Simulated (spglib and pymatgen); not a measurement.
**Yb$_{2}$PbSe$_{4}$ in Pnma**

Space group Pnma (No. 62); a = 12.291 Å, b = 4.359 Å, c = 15.652 Å, α = β = γ = 90.00°

| atom | site | symmetry | x | y | z |
|---|---|---|---|---|---|
| Yb | 4c | .m. | 0.4916 | 0.2500 | 0.3698 |
| Yb | 4c | .m. | 0.1409 | 0.7500 | 0.4082 |
| Pb | 4c | .m. | 0.3146 | 0.2500 | 0.1893 |
| Se | 4c | .m. | 0.1577 | 0.2500 | 0.8242 |
| Se | 4c | .m. | 0.1875 | 0.2500 | 0.5409 |
| Se | 4c | .m. | 0.0437 | 0.2500 | 0.3174 |
| Se | 4c | .m. | 0.1162 | 0.7500 | 0.0452 |

Task: Decompose the zone-centre vibrations into irreducible representations and say which are IR or Raman active.

Result: Point group mmm, 28 atoms in the primitive cell, 84 modes. Γ = 14Ag + 7B1g + 14B2g + 7B3g + 7Au + 14B1u + 7B2u + 14B3u. Acoustic: B1u + B2u + B3u. IR active: 13B1u + 6B2u + 13B3u. Raman active: 14Ag + 7B1g + 14B2g + 7B3g. Silent: 7Au. (Labels as in phonopy's character tables, standard setting.)

Task: Can this crystal be polar, piezoelectric or chiral, and how many independent tensor components has it?

Result: 
| Property | Result |
|---|---|
| Point group | mmm |
| Centre of inversion | yes |
| Chiral (Sohncke) group | no |
| Spontaneous polarisation | forbidden |
| Dielectric tensor | 3 independent; non-zero ε11, ε22, ε33 |
| Piezoelectric tensor | all zero |
| Elastic tensor | 9 independent; non-zero C11, C12, C13, C22, C23, C33, C44, C55, C66 |

(Cartesian frame: a along x, b in the xy plane; Voigt indices.)

The structure is the DFT-relaxed one (GGA, GGA+U or r2SCAN) of Materials Project entry mp-1193937. (spglib and pymatgen; tolerance 0.01 Å.)
